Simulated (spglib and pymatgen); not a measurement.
**Dy$_{2}$AlCo$_{2}$ in Immm**

Space group Immm (No. 71); a = 4.0099 Å, b = 5.4126 Å, c = 8.3035 Å, α = β = γ = 90.00°

```tsv
atom	site	symmetry	x	y	z
Dy	4j	mm2	0.0000	0.5000	0.2050
Al	2a	mmm	0.0000	0.0000	0.0000
Co	4h	m2m	0.0000	0.2197	0.5000
```

Task: Expand the sites to the full conventional cell.

Result: 10 atoms, in fractional coordinates:

| atom | x | y | z |
|---|---|---|---|
| Dy | 0.0000 | 0.5000 | 0.2050 |
| Dy | 0.0000 | 0.5000 | 0.7950 |
| Dy | 0.5000 | 0.0000 | 0.2950 |
| Dy | 0.5000 | 0.0000 | 0.7050 |
| Al | 0.0000 | 0.0000 | 0.0000 |
| Al | 0.5000 | 0.5000 | 0.5000 |
| Co | 0.0000 | 0.2197 | 0.5000 |
| Co | 0.0000 | 0.7803 | 0.5000 |
| Co | 0.5000 | 0.2803 | 0.0000 |
| Co | 0.5000 | 0.7197 | 0.0000 |

Coordinates from mp-13431 of the Materials Project (computed, not measured). Worked out with spglib and pymatgen to 0.01 Å.
